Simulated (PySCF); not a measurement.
Gas-phase reaction: 2 CH3F + 2 C2F5 ⇌ 3 CH2FCF3

Energies from PySCF, thermal terms from the rigid-rotor harmonic-oscillator model, ideal gas at 1 bar. † marks an energy on the PBE0/def2-TZVP geometry and frequencies; other levels use their own. CCSD(T) freezes the core. Open shells (unrestricted): C2F5 (multiplicity 2); the rest are closed-shell singlets. C2F5: computed as isolated molecules; such fragments, hydroxides, amides, oligomers or adducts are transient or little studied in the gas. CCSD(T) isn't extrapolated to the basis-set limit. The harmonic model lacks anharmonicity and excited electronic states, which grow with temperature; levels with a mode under 35 cm⁻¹ are left out. Internal rotation in C2F5, CH2FCF3 is treated as a harmonic vibration of one conformer, which makes the entropy rough.

| level | ΔE electronic, kJ | ΔH°(298 K), kJ | ΔS°(298 K), J/K | ΔG°(600 K), kJ |
|---|---|---|---|---|
| BLYP/def2-TZVP† | -405 | -389 | -178 | -282 |
| CCSD(T)/def2-SVP† | -473 | -457 | -178 | -350 |
| HF/def2-TZVP† | -366 | -350 | -178 | -243 |
| PBE/def2-SVP | -447 | -431 | -179 | -324 |
| PBE0/def2-QZVP† | -442 | -426 | -178 | -319 |
| PBE0/def2-TZVP | -444 | -429 | -178 | -322 |
ΔH° is lowest at CCSD(T)/def2-SVP† and highest at HF/def2-TZVP†. No reference value is set beside these.
